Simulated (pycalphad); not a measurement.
All values are pycalphad results on the COST 507 light-alloy database (1999) (1 atm), not direct measurements. No gas phase is included, though pure Mg would boil below 1650 K. The database dates from 1999; later assessments differ in places, in temperatures and in the compounds included. The system is extrapolated from its subsystems; higher-order compounds may be missing. Kinetics are ignored, which matters at the lower temperatures.

**Question.** How does the equilibrium phase assembly of Mg-3.027Cu-20.79Cr (wt.%) change on cooling from 1650 K to 350 K?

**Answer.** 
```json
[
 {"T (K)": "910.4", "phases above": "BCC_A2 + LIQUID", "phases below": "BCC_A2 + HCP_A3 + LIQUID"},
 {"T (K)": "759.7", "phases above": "BCC_A2 + HCP_A3 + LIQUID", "phases below": "BCC_A2 + CUMG2 + HCP_A3"}
]
```
Changes were sought between steps of 25 K, so a narrower field can be missed. At the top of the range, 1650 K, the alloy is not yet fully liquid: it holds LIQUID + BCC_A2.

Database names, with the compositions (at.%) that they take in these runs: CUMG2: Mg 67 Cu 33. BCC_A2 is bcc; HCP_A3 is hcp.
